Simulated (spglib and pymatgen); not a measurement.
```cif
data_FeO8RbS2
_chemical_formula_sum 'Rb1 Fe1 S2 O8'
_space_group_name_H-M_alt 'P321'
_space_group_IT_number 150
_space_group_name_Hall 'P 3 2"'
_cell_length_a 4.91595
_cell_length_b 4.91595
_cell_length_c 8.59032
_cell_angle_alpha 90.000
_cell_angle_beta 90.000
_cell_angle_gamma 120.000
loop_
_atom_site_label
_atom_site_type_symbol
_atom_site_symmetry_multiplicity
_atom_site_Wyckoff_symbol
_atom_site_fract_x
_atom_site_fract_y
_atom_site_fract_z
_atom_site_occupancy
Rb1 Rb 1 b 0.00000 0.00000 0.50000 1
Fe1 Fe 1 a 0.00000 0.00000 0.00000 1
S1 S 2 d 0.33333 0.66667 0.20426 1
O1 O 6 g 0.08982 0.34997 0.14741 1
O2 O 2 d 0.33333 0.66667 0.37511 1
```

How many optical modes are there at Γ, of which symmetry, and which show in IR and Raman spectra?

Point group 32, 12 atoms in the primitive cell, 36 modes. Γ = 5A1 + 7A2 + 12E. Acoustic: A2 + E. IR active: 6A2 + 11E. Raman active: 5A1 + 11E. Silent: none. (Labels as in phonopy's character tables, standard setting.)

Structure: Materials Project mp-1209220, relaxed with DFT. Analysis: spglib and pymatgen, 0.01 Å.
